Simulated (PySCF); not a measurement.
Gas-phase reaction: Cl2 + O2 = 2 ClO

Method: PySCF energies plus ideal-gas RRHO corrections (1 bar). 'Table' is the NASA 1993 thermochemical table (part measured, part estimated). † marks an energy on the PBE0/def2-TZVP geometry and frequencies; other levels use their own. 6-31G* has spherical d functions here. Open shells (unrestricted): O2 (multiplicity 3), ClO (multiplicity 2, electronic degeneracy 4); the rest are closed-shell singlets. Spin-orbit splitting is ignored; it lowers the true energy and changes the entropy of ClO. B3LYP is the form with VWN-RPA correlation. The harmonic model lacks anharmonicity and excited electronic states, which grow with temperature; levels with a mode under 35 cm⁻¹ are left out. The table's entry may be an old estimate for ClO (not checked at source).

| level | ΔH°(298 K), kJ | minus table | ΔG°(1800 K), kJ |
|---|---|---|---|
| table | 202.4 | - | 155.1 |
| B3LYP/6-31G* | 219.1 | 16.7 | 169.9 |
| M06-2X/def2-TZVP† | 220.7 | 18.3 | 172.4 |
| PBE/def2-SVP | 244.0 | 41.6 | 196.3 |
| PBE/def2-TZVP† | 196.0 | -6.4 | 147.6 |
| PBE0/def2-QZVP† | 203.5 | 1.1 | 155.1 |
| PBE0/def2-TZVP | 207.7 | 5.3 | 159.3 |
| r2SCAN/def2-TZVP† | 201.4 | -1.0 | 153.0 |
| LDA/def2-TZVP† | 207.4 | 5.0 | 159.0 |
| ωB97M-V/def2-TZVP† | 210.0 | 7.6 | 161.6 |
